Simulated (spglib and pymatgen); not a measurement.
The cell below is in an arbitrary setting: basis, origin, orientation and order of atoms are not standard.

```yaml
crystal:
  lattice:
    - [2.52879, -2.52879, 5.08996]
    - [0.00000, 5.05758, -10.17992]
    - [-5.05758, 0.00000, 10.17992]
  atoms:
    - { symbol: F, position: [0.18192, 0.16444, 0.13711] }
    - { symbol: F, position: [0.14720, 0.75848, 0.08757] }
    - { symbol: F, position: [0.36004, 0.75350, 0.22617] }
    - { symbol: F, position: [0.96908, 0.66942, 0.49851] }
    - { symbol: F, position: [0.80564, 0.55552, 0.80539] }
    - { symbol: F, position: [0.62752, 0.96646, 0.71633] }
    - { symbol: F, position: [0.01848, 0.05054, 0.44399] }
    - { symbol: F, position: [0.84036, 0.96148, 0.85493] }
    - { symbol: Li, position: [0.74378, 0.23498, 0.59625] }
    - { symbol: Li, position: [0.24378, 0.48498, 0.34625] }
    - { symbol: Sc, position: [0.74378, 0.73498, 0.09625] }
    - { symbol: Sc, position: [0.24378, 0.98498, 0.84625] }
```

**Question.** Find the space group, the conventional cell and the occupied Wyckoff positions.

**Answer.** Tetragonal, point group 4/m, Pearson symbol tI24; the primitive cell holds 12 atoms. Sites, in one of the equivalent choices of origin:

Space group I4₁/a, origin choice 1 (No. 88); a = 5.058 Å, b = 5.058 Å, c = 10.180 Å, α = 90.00°, β = 90.00°, γ = 90.00°

```json
[
 {"atom": "Li", "site": "4a", "symmetry": "-4..", "x": "0.0000", "y": "0.0000", "z": "0.0000"},
 {"atom": "Sc", "site": "4b", "symmetry": "-4..", "x": "0.0000", "y": "0.0000", "z": "0.5000"},
 {"atom": "F", "site": "16f", "symmetry": "1", "x": "0.2896", "y": "0.1782", "z": "0.0805"}
]
```

Structure: Materials Project mp-559598, relaxed with DFT. By spglib and pymatgen, symprec 0.01 Å.
